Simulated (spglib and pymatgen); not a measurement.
Simulated powder pattern, Co Kα, λ = 1.79026 Å (kinematic, ideal powder, no thermal factors, no anomalous dispersion; the 14 strongest lines at most, above 1 %, up to 2θ = 90°):

| 2θ (°) | I/Imax (%) |
|---|---|
| 16.54 | 33 |
| 36.47 | 16 |
| 37.23 | 49 |
| 37.44 | 100 |
| 38.75 | 14 |
| 45.40 | 16 |
| 46.84 | 16 |
| 47.79 | 37 |
| 48.40 | 58 |
| 51.14 | 14 |
| 58.91 | 32 |
| 60.53 | 26 |
| 62.93 | 14 |
| 73.25 | 14 |

Task: To which candidate does the pattern belong?
A. NbVCr, Imma (No. 74), a = 4.9248 Å, b = 5.0405 Å, c = 7.0148 Å, α = β = γ = 90.00°
B. Nb2VSe4, C2/m (No. 12), a = 13.8429 Å, b = 3.5523 Å, c = 6.3620 Å, α = γ = 90.00°, β = 115.95°
C. Na(VSe2)2, Pm (No. 6), a = 6.1423 Å, b = 3.5709 Å, c = 7.8050 Å, α = γ = 90.00°, β = 111.60°
D. VCu3Se4, P-43m (No. 215), a = b = c = 5.5752 Å, α = β = γ = 90.00°

Result: B, Nb2VSe4, C2/m (No. 12), a = 13.8429 Å, b = 3.5523 Å, c = 6.3620 Å, α = γ = 90.00°, β = 115.95°

Other candidates: NbVCr, DFT-relaxed, Materials Project mp-1220374; Na(VSe2)2, DFT-relaxed, Materials Project mp-1221454; VCu3Se4, DFT-relaxed, Materials Project mp-21855.

The structure is the DFT-relaxed one (GGA, GGA+U or r2SCAN) of Materials Project entry mp-1025195. Worked out with spglib and pymatgen to 0.01 Å.
